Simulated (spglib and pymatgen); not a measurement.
Simulated powder pattern, Co Kα, λ = 1.79026 Å (kinematic, ideal powder, no thermal factors, no anomalous dispersion; the 14 strongest lines at most, above 1 %, up to 2θ = 90°):

```csv
2θ (°),I/Imax (%)
20.52,75
33.97,33
40.02,100
41.74,16
48.80,36
53.48,27
54.87,35
66.12,18
71.50,12
75.04,15
75.30,11
84.98,9.5
85.23,25
86.36,9.3
```

Problem. To which candidate does the pattern belong?
(A) Ca(SiAu)2, I4/mmm (No. 139), a = b = 4.3333 Å, c = 10.0502 Å, α = β = γ = 90.00°
(B) Eu(SiAu)2, I4/mmm (No. 139), a = b = 4.3570 Å, c = 10.1358 Å, α = β = γ = 90.00°
(C) Ca(FeSi)2, I4/mmm (No. 139), a = b = 3.9439 Å, c = 9.8873 Å, α = β = γ = 90.00°
(D) Sm(SiAu)2, I4/mmm (No. 139), a = b = 4.2945 Å, c = 10.1541 Å, α = β = γ = 90.00°

Solution. A, Ca(SiAu)2, I4/mmm (No. 139), a = b = 4.3333 Å, c = 10.0502 Å, α = β = γ = 90.00°

Other candidates: Ca(FeSi)2, DFT-relaxed, Materials Project mp-1068250; Eu(SiAu)2, DFT-relaxed, Materials Project mp-21229; Sm(SiAu)2, DFT-relaxed, Materials Project mp-13466.

The structure is the DFT-relaxed one (GGA, GGA+U or r2SCAN) of Materials Project entry mp-7364. Worked out with spglib and pymatgen to 0.01 Å.
